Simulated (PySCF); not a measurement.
Gas-phase reaction: 3 GeCl2 + 2 ClO → 2 GeCl4 + GeO2

Energies from PySCF (xtb for GFN2), thermal terms from the rigid-rotor harmonic-oscillator model, ideal gas at 1 bar. † marks an energy on the PBE0/def2-TZVP geometry and frequencies; other levels use their own. Open shells (unrestricted): ClO (multiplicity 2, electronic degeneracy 4); the rest are closed-shell singlets. GFN2 has no spin-polarisation term. Spin-orbit splitting is ignored; it lowers the true energy and changes the entropy of ClO. B3LYP is the form with VWN-RPA correlation. Ge: all electrons, no relativistic terms. GeO2: computed as isolated molecules; such fragments, hydroxides, amides, oligomers or adducts are transient or little studied in the gas. The harmonic model lacks anharmonicity and excited electronic states, which grow with temperature; levels with a mode under 35 cm⁻¹ are left out.

| level | ΔE electronic, kJ | ΔH°(298 K), kJ | ΔS°(298 K), J/K | ΔG°(1000 K), kJ |
|---|---|---|---|---|
| B3LYP/def2-TZVP† | -674 | -660 | -397 | -274 |
| GFN2-xTB | -663 | -652 | -370 | -295 |
| PBE0/def2-QZVP† | -745 | -731 | -397 | -345 |
| LDA/def2-TZVP† | -825 | -811 | -397 | -425 |
| ωB97X-V/def2-TZVP† | -805 | -791 | -397 | -405 |
ΔH° is lowest at LDA/def2-TZVP† and highest at GFN2-xTB. No reference value is set beside these.
